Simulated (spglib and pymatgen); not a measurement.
Space group Cmc2₁ (No. 36); a = 7.930 Å, b = 7.789 Å, c = 12.420 Å, α = 90.00°, β = 90.00°, γ = 90.00°

```csv
atom,site,symmetry,x,y,z
Y,4a,m..,0.0000,0.2815,0.3667
B,4a,m..,0.0000,0.2067,0.5636
B,8b,1,0.2751,0.0605,0.3455
H,8b,1,0.1037,0.2719,0.1305
H,4a,m..,0.0000,0.0932,0.1530
H,4a,m..,0.0000,0.0802,0.5037
H,8b,1,0.3747,0.2063,0.0393
H,4a,m..,0.0000,0.1682,0.6577
H,8b,1,0.3474,0.0025,0.2661
H,8b,1,0.2907,0.2179,0.3433
H,8b,1,0.3351,0.0101,0.4313
H,8b,1,0.1272,0.0142,0.3418
N,4a,m..,0.0000,0.2224,0.1689
```

Problem. Do the factor-group analysis of the Γ-point phonons.

Solution. Point group mm2, 40 atoms in the primitive cell, 120 modes. Γ = 33A1 + 27A2 + 27B1 + 33B2. Acoustic: A1 + B1 + B2. IR active: 32A1 + 26B1 + 32B2. Raman active: 32A1 + 27A2 + 26B1 + 32B2. Silent: none. (Labels as in phonopy's character tables, standard setting.)

Coordinates from mp-1195041 of the Materials Project (computed, not measured). (spglib and pymatgen; tolerance 0.01 Å.)
